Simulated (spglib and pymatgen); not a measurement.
```yaml
crystal:
  lattice:
    - [5.04736, 0.00000, 0.00000]
    - [0.00000, 5.95461, 0.00000]
    - [0.00000, 0.00000, 5.49314]
  atoms:
    - { symbol: Pb, position: [0.50000, 0.17869, 0.75000] }
    - { symbol: Pb, position: [0.50000, 0.82131, 0.25000] }
    - { symbol: Pb, position: [0.00000, 0.32131, 0.25000] }
    - { symbol: Pb, position: [0.00000, 0.67869, 0.75000] }
    - { symbol: O, position: [0.26693, 0.09552, 0.42777] }
    - { symbol: O, position: [0.73307, 0.90448, 0.57223] }
    - { symbol: O, position: [0.23307, 0.40448, 0.92777] }
    - { symbol: O, position: [0.76693, 0.59552, 0.07223] }
    - { symbol: O, position: [0.76693, 0.40448, 0.57223] }
    - { symbol: O, position: [0.23307, 0.59552, 0.42777] }
    - { symbol: O, position: [0.73307, 0.09552, 0.07223] }
    - { symbol: O, position: [0.26693, 0.90448, 0.92777] }
```

Problem. Compute the reciprocal basis b1, b2, b3 (a_i·b_j = 2π δ_ij).

Solution. rows in 1/Å:
```
1.2448  0.0000  0.0000
0.0000  1.0552  0.0000
0.0000  0.0000  1.1438
```

Zone volume 1.502 Å⁻³.

Problem. Reduce the Γ-centred 7×6×6 Monkhorst–Pack mesh by symmetry and time reversal: how many points are left?

Solution. 64 of 252.

Structure: Materials Project mp-20633, relaxed with DFT. By spglib and pymatgen, symprec 0.01 Å.
